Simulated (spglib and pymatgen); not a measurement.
Space group P-1 (No. 2); a = 4.599 Å, b = 4.727 Å, c = 5.732 Å, α = 68.37°, β = 66.59°, γ = 61.90°

```json
[
 {"atom": "Li", "site": "1a", "symmetry": "-1", "x": "0.0000", "y": "0.0000", "z": "0.0000"},
 {"atom": "Mn", "site": "1h", "symmetry": "-1", "x": "0.5000", "y": "0.5000", "z": "0.5000"},
 {"atom": "C", "site": "2i", "symmetry": "1", "x": "0.2322", "y": "0.2519", "z": "0.2661"},
 {"atom": "O", "site": "2i", "symmetry": "1", "x": "0.2457", "y": "0.9840", "z": "0.2508"},
 {"atom": "O", "site": "2i", "symmetry": "1", "x": "0.0471", "y": "0.4817", "z": "0.7280"},
 {"atom": "O", "site": "2i", "symmetry": "1", "x": "0.5073", "y": "0.2687", "z": "0.2688"}
]
```

Question: How many optical modes are there at Γ, of which symmetry, and which show in IR and Raman spectra?

Answer: Point group -1, 10 atoms in the primitive cell, 30 modes. Γ = 12Ag + 18Au. Acoustic: 3Au. IR active: 15Au. Raman active: 12Ag. Silent: none. (Labels as in phonopy's character tables, standard setting.)

Structure: Materials Project mp-1295192, relaxed with DFT. By spglib and pymatgen, symprec 0.01 Å.
